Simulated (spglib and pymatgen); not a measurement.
**YbSi$_{2}$ structure problem**

A powder of YbSi₂ is hexagonal.

Simulated powder pattern, Ag Kα, λ = 0.560885 Å (kinematic, ideal powder, no thermal factors, no anomalous dispersion; the 18 strongest lines at most, above 1 %, up to 2θ = 30°):

```
2θ (°)  I/Imax (%)
------  ----------
7.82            14
9.09            49
12.00          100
15.68           11
15.78           32
17.63           13
18.15           18
18.24          8.8
19.87           26
22.32           24
24.14          7.8
24.21          7.7
25.35           13
25.48           25
27.51          6.3
28.53          3.1
28.97          8.8
30.00          7.4
```

Problem. Index the lines and give the lattice centring and cell parameters.

Solution. Centring P, a = 4.086 Å, b = 4.086 Å, c = 4.112 Å, α = 90.00°, β = 90.00°, γ = 120.00°. Lines: 7.82° (0001), 9.09° (1 0 -1 0), 12.00° (1 0 -1 1), 15.68° (0002), 15.78° (1 1 -2 0), 17.63° (1 1 -2 1), 18.15° (1 0 -1 2), 18.24° (2 0 -2 0), 19.87° (2 0 -2 1), 22.32° (1 1 -2 2), 24.14° (2 0 -2 2), 24.21° (2 1 -3 0), 25.35° (1 0 -1 3), 25.48° (2 1 -3 1), 27.51° (3 0 -3 0), 28.53° (1 1 -2 3), 28.97° (2 1 -3 2), 30.00° (2 0 -2 3). The structure behind the pattern has space group P6/mmm (No. 191); the lines alone need not fix it.

Coordinates from mp-1671 of the Materials Project (computed, not measured). (spglib and pymatgen; tolerance 0.01 Å.)
